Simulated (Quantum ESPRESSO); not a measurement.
**Worked example: self-consistent single point of KF (Fm-3m, 2 atoms in the cell) in Quantum ESPRESSO**

Level of theory: PBE, GBRV 1.5 ultrasoft (PBE) pseudopotentials (plane waves; Quantum ESPRESSO).

This input was run:

```fortran
&control
 calculation = 'scf'
 prefix = 'scf'
 outdir = './tmp'
 pseudo_dir = './'
 tprnfor = .true.
 tstress = .true.
/
&system
 ibrav = 0
 nat = 2
 ntyp = 2
 ecutwfc = 40
 ecutrho = 200
 occupations = 'fixed'
 nbnd = 14
/
&electrons
 conv_thr = 1e-8
 mixing_beta = 0.5
/
ATOMIC_SPECIES
K     39.0983  k_pbe_v1.4.uspp.F.UPF
F     18.9984  f_pbe_v1.4.uspp.F.UPF
ATOMIC_POSITIONS crystal
K     0.00000000    0.00000000    0.00000000
F     0.50000000    0.50000000    0.50000000
K_POINTS automatic
11 11 11  0 0 0
CELL_PARAMETERS angstrom
   0.00000000     2.58938200     2.58938200
   2.58938200     0.00000000     2.58938200
   2.58938200     2.58938200     0.00000000
```

Log, with long lists cut:

```
     Message from routine setup:
     using ibrav=0 with symmetry is DISCOURAGED, use correct ibrav instead
     G-vector sticks info
     --------------------
     sticks:   dense  smooth     PW     G-vecs:    dense   smooth      PW
     Sum         661     517    163                11191     7991    1459

     bravais-lattice index     =            0
     lattice parameter (alat)  =       6.9201  a.u.
     unit-cell volume          =     234.3230 (a.u.)^3
     number of atoms/cell      =            2
     number of atomic types    =            2
     number of electrons       =        16.00
     number of Kohn-Sham states=           14
     kinetic-energy cutoff     =      40.0000  Ry
     charge density cutoff     =     200.0000  Ry
     scf convergence threshold =      1.0E-08
     mixing beta               =       0.5000
     number of iterations used =            8  plain     mixing
     Exchange-correlation=  SLA  PW   PBX  PBC
                           (   1   4   3   4   0   0   0)

     crystal axes: (cart. coord. in units of alat)
               a(1) = (   0.000000   0.707107   0.707107 )
               a(2) = (   0.707107   0.000000   0.707107 )
               a(3) = (   0.707107   0.707107   0.000000 )

     reciprocal axes: (cart. coord. in units 2 pi/alat)
               b(1) = ( -0.707107  0.707107  0.707107 )
               b(2) = (  0.707107 -0.707107  0.707107 )
               b(3) = (  0.707107  0.707107 -0.707107 )

     ./k_pbe_v1.4.uspp.F.UPF
     Pseudo is Ultrasoft + core correction, Zval =  9.0
     Using radial grid of  841 points,  6 beta functions with:
     Q(r) pseudized with  6 coefficients,  rinner =    1.500   1.500   1.500
                                                       1.500   1.500

     ./f_pbe_v1.4.uspp.F.UPF
     Pseudo is Ultrasoft, Zval =  7.0
     Using radial grid of  799 points,  4 beta functions with:
     Q(r) pseudized with  8 coefficients,  rinner =    0.950   0.950   0.950

     atomic species   valence    mass     pseudopotential
     K                 9.00    39.09830     K ( 1.00)
     F                 7.00    18.99840     F ( 1.00)

     48 Sym. Ops., with inversion, found

   Cartesian axes

     site n.     atom                  positions (alat units)
         1        K      tau(   1) = (   0.0000000   0.0000000   0.0000000  )
         2        F      tau(   2) = (   0.7071068   0.7071068   0.7071068  )

     number of k points=    56
                       cart. coord. in units 2pi/alat
        k(    1) = (   0.0000000   0.0000000   0.0000000), wk =   0.0015026
        k(    2) = (   0.0642824   0.0642824  -0.0642824), wk =   0.0120210
        k(    3) = (   0.1285649   0.1285649  -0.1285649), wk =   0.0120210
   [... 53 lines left out ...]

     Dense  grid:    11191 G-vectors     FFT dimensions: (  32,  32,  32)

     Smooth grid:     7991 G-vectors     FFT dimensions: (  27,  27,  27)

     Initial potential from superposition of free atoms

     starting charge      15.4966, renormalised to      16.0000

     Self-consistent Calculation

     iteration #  1     ecut=    40.00 Ry     beta= 0.50
     Davidson diagonalization with overlap
     ethr =  1.00E-02,  avg # of iterations =  9.0

     Threshold (ethr) on eigenvalues was too large:
     Diagonalizing with lowered threshold

     Davidson diagonalization with overlap
     ethr =  8.02E-04,  avg # of iterations =  1.7

     total energy              =    -105.81282059 Ry
     estimated scf accuracy    <       0.12341194 Ry

     iteration #  2     ecut=    40.00 Ry     beta= 0.50
     Davidson diagonalization with overlap
     ethr =  7.71E-04,  avg # of iterations =  3.0

     total energy              =    -105.83621387 Ry
     estimated scf accuracy    <       0.02527424 Ry

     iteration #  3     ecut=    40.00 Ry     beta= 0.50
     Davidson diagonalization with overlap
     ethr =  1.58E-04,  avg # of iterations =  5.0

     total energy              =    -105.84054715 Ry
     estimated scf accuracy    <       0.00243710 Ry

   [... 4 blocks of this kind left out ...]

     iteration #  8     ecut=    40.00 Ry     beta= 0.50
     Davidson diagonalization with overlap
     ethr =  6.78E-10,  avg # of iterations =  4.1

     total energy              =    -105.84096244 Ry
     estimated scf accuracy    <       0.00000005 Ry

     iteration #  9     ecut=    40.00 Ry     beta= 0.50
     Davidson diagonalization with overlap
     ethr =  3.11E-10,  avg # of iterations =  1.5

     End of self-consistent calculation

          k = 0.0000 0.0000 0.0000 (   965 PWs)   bands (ev):

   -23.6837 -16.4909  -6.8421  -6.8421  -6.8421   2.2119   2.2119   2.2119
     8.9085  13.1577  13.1577  13.1577  14.9211  14.9211

          k = 0.0643 0.0643-0.0643 (   968 PWs)   bands (ev):

   -23.6723 -16.5025  -6.8692  -6.8453  -6.8453   2.1236   2.1758   2.1758
     9.1623  13.0112  13.2804  13.2804  15.0108  15.0108

   [... 54 blocks of this kind left out ...]

     highest occupied, lowest unoccupied level (ev):     2.2119    8.9085

!    total energy              =    -105.84096244 Ry
     estimated scf accuracy    <          5.7E-09 Ry

     The total energy is the sum of the following terms:
     one-electron contribution =     -40.15740580 Ry
     hartree contribution      =      27.85627369 Ry
     xc contribution           =     -18.60573868 Ry
     ewald contribution        =     -74.93409166 Ry

     convergence has been achieved in   9 iterations

     Forces acting on atoms (cartesian axes, Ry/au):

     atom    1 type  1   force =     0.00000000   -0.00000000    0.00000000
     atom    2 type  2   force =     0.00000000   -0.00000000   -0.00000000

     Total force =     0.000000     Total SCF correction =     0.000000

          total   stress  (Ry/bohr**3)                   (kbar)     P=       41.21
   0.00028011  -0.00000000  -0.00000000           41.21       -0.00       -0.00
  -0.00000000   0.00028011  -0.00000000           -0.00       41.21       -0.00
  -0.00000000  -0.00000000   0.00028011           -0.00       -0.00       41.21

   JOB DONE.
```

The run converged in 9 iterations.

The starting cell comes from a database of computed structures (which also holds hypothetical and non-ambient phases and stackings), without a prior relaxation at this level. Its lattice was rescaled by a random factor within 2.5 % of one. With a pressure of about 4 GPa the cell is away from its equilibrium volume at this level.
